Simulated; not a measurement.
Molecule: sum formula WOCl2 (charge 0, triplet). The spin state was set by rule; other spins were not relaxed. 
Structure (B3LYP-D3(BJ)/def2-TZVP minimum search):
```xyz
4

W     -0.1567    -0.1400    -0.0267
O     -1.4054    -1.2558    -0.2397
Cl    -0.4047     1.9865    -0.8384
Cl     1.7479    -0.7862     1.0675
```
Charge 0, spin multiplicity 3.

Basis-set convergence of Hartree-Fock and CCSD correlation energies (hartree) with the program. Cores are frozen in the correlated levels unless marked. Open shells are spin-unrestricted. Spin-orbit coupling is left out. The frozen core is the preceding noble-gas configuration, with the filled d and f shells of earlier blocks. Past Kr the def2 sets carry scalar-relativistic core potentials.

The UHF reference is spin-contaminated (<S^2> 0.12 over the pure value in the largest basis). 

```csv
basis,functions,E(HF),"E(corr, CCSD)"
def2-SVP,82,-1060.03350,-0.61889
def2-TZVPP,171,-1060.47164,-0.81116
def2-QZVPP,278,-1060.50200,-0.87168
```

Extrapolating the two largest sets (X = 3 and 4) as X^-3: E(corr) = (64·(-0.87168) - 27·(-0.81116))/37 = -0.9158 Eh, an estimate of the basis-set limit. The largest set recovers 95.2 % of it, the smallest 67.6 %.
